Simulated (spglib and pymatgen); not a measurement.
# Hf4CN3 in R-3m

Space group R-3m, hexagonal axes (No. 166); a = b = 3.2139 Å, c = 31.4781 Å, α = β = 90.00°, γ = 120.00°

| atom | site | symmetry | x | y | z |
|---|---|---|---|---|---|
| Hf | 6c | 3m | 0.0000 | 0.0000 | 0.1258 |
| Hf | 6c | 3m | 0.0000 | 0.0000 | 0.3743 |
| C | 3a | -3m | 0.0000 | 0.0000 | 0.0000 |
| N | 6c | 3m | 0.0000 | 0.0000 | 0.2484 |
| N | 3b | -3m | 0.0000 | 0.0000 | 0.5000 |

Describe the stacking of atomic layers parallel to (100) and the surface mesh of an ideal cut.

Surface mesh 3.214 Å × 31.478 Å, angle 90.0°, area 101.17 Å². The stacking repeats (up to a lateral shift) every 0.928 Å. Layers (atoms within 0.1 Å grouped), per mesh:

```json
[
 {"layer": "1", "height (Å)": "0.00", "atoms": "N3 C Hf4", "gap to next (Å)": "0.93"}
]
```

Coordinates from mp-1224384 of the Materials Project (computed, not measured). Analysis: spglib and pymatgen, 0.01 Å.
